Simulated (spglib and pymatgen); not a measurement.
This cell was written in a non-standard basis with a shifted origin.

```cif
data_Cl6Rb2Sr2
_chemical_formula_sum 'Cl6 Rb2 Sr2'
_space_group_name_H-M_alt 'P 1'
_space_group_IT_number 1
_cell_length_a 10.93811
_cell_length_b 5.71582
_cell_length_c 9.61726
_cell_angle_alpha 126.465
_cell_angle_beta 124.658
_cell_angle_gamma 90.000
loop_
_space_group_symop_operation_xyz
  'x, y, z'
loop_
_atom_site_label
_atom_site_type_symbol
_atom_site_fract_x
_atom_site_fract_y
_atom_site_fract_z
_atom_site_occupancy
Cl1 Cl 0.89022 0.60888 0.85966 1
Cl2 Cl 0.21698 0.60888 0.35966 1
Cl3 Cl 0.71698 0.26240 0.01318 1
Cl4 Cl 0.39022 0.60888 0.85966 1
Cl5 Cl 0.56346 0.60888 0.35966 1
Cl6 Cl 0.06346 0.95536 0.70614 1
Rb1 Rb 0.89022 0.10888 0.35966 1
Rb2 Rb 0.39022 0.10888 0.35966 1
Sr1 Sr 0.89022 0.10888 0.85966 1
Sr2 Sr 0.39022 0.10888 0.85966 1
```

Find the space group, the conventional cell and the occupied Wyckoff positions.

Tetragonal, point group 4/mmm, Pearson symbol tP10; the primitive cell holds 10 atoms. Sites, in one of the equivalent choices of origin:

Space group P4/mbm (No. 127); a = b = 7.7344 Å, c = 5.7158 Å, α = β = γ = 90.00°

```csv
atom,site,symmetry,x,y,z
Rb,2d,m.mm,0.0000,0.5000,0.0000
Sr,2b,4/m..,0.5000,0.5000,0.5000
Cl,2a,4/m..,0.0000,0.0000,0.0000
Cl,4h,m.2m,0.1732,0.3268,0.5000
```

The structure is the DFT-relaxed one (GGA, GGA+U or r2SCAN) of Materials Project entry mp-1209111. (spglib and pymatgen; tolerance 0.01 Å.)
